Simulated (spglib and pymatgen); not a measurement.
Space group Pnma (No. 62); a = 6.181 Å, b = 8.641 Å, c = 6.082 Å, α = β = γ = 90.00°

```json
[
 {"atom": "K", "site": "4c", "symmetry": ".m.", "x": "0.0435", "y": "0.2500", "z": "0.9900"},
 {"atom": "Cd", "site": "4b", "symmetry": "-1", "x": "0.0000", "y": "0.0000", "z": "0.5000"},
 {"atom": "F", "site": "8d", "symmetry": "1", "x": "0.2071", "y": "0.5428", "z": "0.2054"},
 {"atom": "F", "site": "4c", "symmetry": ".m.", "x": "0.4732", "y": "0.2500", "z": "0.0816"}
]
```

In the conventional cell, repeated periodically, the Cd atom at (0.0000, 0.0000, 0.5000) of the first cell is removed; no atom relaxes.

Problem. Which space group has the crystal after this change?

Solution. Triclinic, point group -1 (order 2, from 8), Pearson symbol aP19. Sites in one of the equivalent settings:

Space group P-1 (No. 2); a = 6.082 Å, b = 6.181 Å, c = 8.641 Å, α = 90.00°, β = 90.00°, γ = 90.00°

```csv
atom,site,symmetry,x,y,z
K,2i,1,0.9900,0.0435,0.2500
K,2i,1,0.5100,0.5435,0.2500
Cd,1c,-1,0.0000,0.5000,0.0000
Cd,1g,-1,0.0000,0.5000,0.5000
Cd,1f,-1,0.5000,0.0000,0.5000
F,2i,1,0.7054,0.2929,0.4572
F,2i,1,0.2054,0.2071,0.5428
F,2i,1,0.2054,0.2071,0.9572
F,2i,1,0.7054,0.2929,0.0428
F,2i,1,0.0816,0.4732,0.2500
F,2i,1,0.5816,0.0268,0.7500
```

Structure: Materials Project mp-9628, relaxed with DFT. By spglib and pymatgen, symprec 0.01 Å.
